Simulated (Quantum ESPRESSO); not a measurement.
```yaml
crystal:
  lattice:
    - [0.00000, 4.71193, 4.85472]
    - [4.71193, 0.00000, 4.85472]
    - [4.71193, 4.71193, 0.00000]
  atoms:
    - { symbol: Cs, position: [0.75000, 0.75000, 0.75000] }
    - { symbol: Cs, position: [0.25000, 0.25000, 0.25000] }
    - { symbol: Rb, position: [0.50000, 0.50000, 0.50000] }
    - { symbol: Sc, position: [0.00000, 0.00000, 0.00000] }
    - { symbol: F, position: [0.78449, 0.21551, 0.21551] }
    - { symbol: F, position: [0.21551, 0.78449, 0.78449] }
    - { symbol: F, position: [0.21551, 0.78449, 0.21551] }
    - { symbol: F, position: [0.78449, 0.21551, 0.78449] }
    - { symbol: F, position: [0.21160, 0.21160, 0.78840] }
    - { symbol: F, position: [0.78840, 0.78840, 0.21160] }
```
The cell was made here from a computed Materials Project entry: strained by +2 % along the cube axis and by -1 % across it, atoms relaxed (PBE without dispersion, pw.x of a modified build of Quantum ESPRESSO, symmetry kept). The parent is Cs2RbScF6 in Fm-3m; whether this form has been observed was not checked. Stability against distortions was not tested. The run has no spin polarisation.

A lattice sum over point charges, one formal value an element (Cs +1, Rb +1, Sc +3, F -1), with no Sternheimer factor, costs far less than a self-consistent run. Taken along the main axis of each site's self-consistent tensor, it gives:

| site | V along that axis, point charges (a.u.) |
|---|---|
| Rb (atom 3) | 0.004 |
| Sc (atom 4) | 0.003 |
| F1 (atoms 5, 6, 7, 8) | 0.091 |
| F2 (atoms 9, 10) | 0.084 |

Problem. How do the values of a PBE PAW density (pw.x of Quantum ESPRESSO, JTH datasets) with the all-electron reconstruction of Petrilli and co-workers compare?

Solution. 
```tsv
site	Vzz, PAW (a.u.)	PAW over point charges
Rb	0.276	75
Sc	0.090	–
F1	0.173	1.9
F2	0.217	2.6
```
  Cores are frozen. Against all-electron runs on small test molecules, this scheme's |Vzz| missed by −11 % on Sc, −6 to +4 % (−29 % in KF) on F. Rb had no test against all-electron runs.
